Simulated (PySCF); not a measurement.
Gas-phase reaction: 2 AlCl3.NH3 → 2 AlH + Cl2 + 4 HCl + N2

Method: PySCF energies plus ideal-gas RRHO corrections (1 bar). † marks an energy on the PBE0/def2-TZVP geometry and frequencies; other levels use their own. CCSD(T) freezes the core. 6-31G* has spherical d functions here. All species are closed-shell singlets. B3LYP is the form with VWN-RPA correlation. Adducts (AlCl3.NH3) have no counterpoise correction, and HF, PBE, BLYP, B3LYP and PBE0 lack dispersion. CCSD(T) isn't extrapolated to the basis-set limit. The harmonic model lacks anharmonicity and excited electronic states, which grow with temperature; levels with a mode under 35 cm⁻¹ are left out. Soft modes under 120 cm⁻¹ make the harmonic entropy rough for AlCl3.NH3.

ΔH° and ΔS° at 298 K: B3LYP/6-31G* 1669 kJ, 786 J/K; CCSD(T)/def2-SVP† 1659 kJ, 793 J/K; HF/6-31G* 1683 kJ, 800 J/K; M06-2X/def2-TZVP† 1743 kJ, 793 J/K; PBE/def2-SVP 1725 kJ, 796 J/K; PBE/def2-TZVP† 1639 kJ, 793 J/K.

Problem. With the heat capacities included, give log10 K (1 bar) at 500, 800, 1200, 1400, 1800 K from B3LYP/6-31G*, CCSD(T)/def2-SVP†, HF/6-31G*, M06-2X/def2-TZVP†, PBE/def2-SVP, PBE/def2-TZVP†.

Solution. 
```json
[
 {"T (K)": "500", "B3LYP/6-31G*": "-133.3", "CCSD(T)/def2-SVP†": "-131.8", "HF/6-31G*": "-134.0", "M06-2X/def2-TZVP†": "-140.6", "PBE/def2-SVP": "-138.5", "PBE/def2-TZVP†": "-129.8"},
 {"T (K)": "800", "B3LYP/6-31G*": "-68.0", "CCSD(T)/def2-SVP†": "-67.0", "HF/6-31G*": "-68.1", "M06-2X/def2-TZVP†": "-72.5", "PBE/def2-SVP": "-71.1", "PBE/def2-TZVP†": "-65.7"},
 {"T (K)": "1200", "B3LYP/6-31G*": "-32.0", "CCSD(T)/def2-SVP†": "-31.2", "HF/6-31G*": "-31.7", "M06-2X/def2-TZVP†": "-34.8", "PBE/def2-SVP": "-33.9", "PBE/def2-TZVP†": "-30.3"},
 {"T (K)": "1400", "B3LYP/6-31G*": "-21.7", "CCSD(T)/def2-SVP†": "-21.0", "HF/6-31G*": "-21.4", "M06-2X/def2-TZVP†": "-24.2", "PBE/def2-SVP": "-23.4", "PBE/def2-TZVP†": "-20.3"},
 {"T (K)": "1800", "B3LYP/6-31G*": "-8.2", "CCSD(T)/def2-SVP†": "-7.6", "HF/6-31G*": "-7.7", "M06-2X/def2-TZVP†": "-10.1", "PBE/def2-SVP": "-9.5", "PBE/def2-TZVP†": "-7.1"}
]
```
